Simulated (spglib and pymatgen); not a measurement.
Space group P-4m2 (No. 115); a = b = 4.017 Å, c = 10.534 Å, α = β = γ = 90.00°

| atom | site | symmetry | x | y | z |
|---|---|---|---|---|---|
| La | 2g | 2mm. | 0.0000 | 0.5000 | 0.2480 |
| Mn | 1d | -4m2 | 0.0000 | 0.0000 | 0.5000 |
| Mn | 1a | -4m2 | 0.0000 | 0.0000 | 0.0000 |
| Mn | 1c | -4m2 | 0.5000 | 0.5000 | 0.5000 |
| Fe | 1b | -4m2 | 0.5000 | 0.5000 | 0.0000 |
| Si | 2g | 2mm. | 0.5000 | 0.0000 | 0.1177 |
| Si | 2g | 2mm. | 0.5000 | 0.0000 | 0.3779 |

The cell is strained by +2 % along [100]; perpendicular directions and fractional coordinates are kept.

Q: Give the symmetry of the changed crystal and its independent sites.

A: Orthorhombic, point group mm2 (order 4, from 8), Pearson symbol oP10. Geometry alone; nothing is said of energy. Sites in one of the equivalent settings:

Space group Pmm2 (No. 25); a = 4.017 Å, b = 4.098 Å, c = 10.534 Å, α = β = γ = 90.00°

```json
[
 {"atom": "La", "site": "1b", "symmetry": "mm2", "x": "0.0000", "y": "0.5000", "z": "0.2480"},
 {"atom": "La", "site": "1c", "symmetry": "mm2", "x": "0.5000", "y": "0.0000", "z": "0.7520"},
 {"atom": "Mn", "site": "1a", "symmetry": "mm2", "x": "0.0000", "y": "0.0000", "z": "0.5000"},
 {"atom": "Mn", "site": "1a", "symmetry": "mm2", "x": "0.0000", "y": "0.0000", "z": "0.0000"},
 {"atom": "Mn", "site": "1d", "symmetry": "mm2", "x": "0.5000", "y": "0.5000", "z": "0.5000"},
 {"atom": "Fe", "site": "1d", "symmetry": "mm2", "x": "0.5000", "y": "0.5000", "z": "0.0000"},
 {"atom": "Si", "site": "1c", "symmetry": "mm2", "x": "0.5000", "y": "0.0000", "z": "0.1177"},
 {"atom": "Si", "site": "1b", "symmetry": "mm2", "x": "0.0000", "y": "0.5000", "z": "0.8823"},
 {"atom": "Si", "site": "1b", "symmetry": "mm2", "x": "0.0000", "y": "0.5000", "z": "0.6221"},
 {"atom": "Si", "site": "1c", "symmetry": "mm2", "x": "0.5000", "y": "0.0000", "z": "0.3779"}
]
```

The structure is the DFT-relaxed one (GGA, GGA+U or r2SCAN) of Materials Project entry mp-1223242. Analysis: spglib and pymatgen, 0.01 Å.
